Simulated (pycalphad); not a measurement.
# Effect of Fe content in Al-Fe

CALPHAD calculation (pycalphad, COST 507 light-alloy database (1999)), 1 atm. These are 1990s assessments: newer ones move some temperatures and phases. Phase fractions are per mole of atoms.

```tsv
alloy	liquidus (K)	first solid	solidus (K)	phases at 1075 K
Al-21.8Fe (wt.%)	1329	AL13FE4	927	LIQUID 0.57, AL13FE4 0.43
Al-53.38Fe (wt.%)	1467	AL5FE4	1430	AL2FE 0.86, BCC_B2 0.14
Al-65.19Fe (wt.%)	1572	BCC_B2	1496	BCC_B2 0.87, AL2FE 0.13
Al-83.69Fe (wt.%)	1755	BCC_A2	1739	BCC_B2 1.00
Al-97.52Fe (wt.%)	1815	BCC_A2	1815	BCC_A2 1.00
```

Database names, with the compositions (at.%) that they take in these runs: AL13FE4: Al 76 Fe 24; AL5FE4: Al 58-62 Fe 38-42; AL2FE: Al 67 Fe 33. BCC_A2 is bcc; BCC_B2 is ordered bcc (B2).
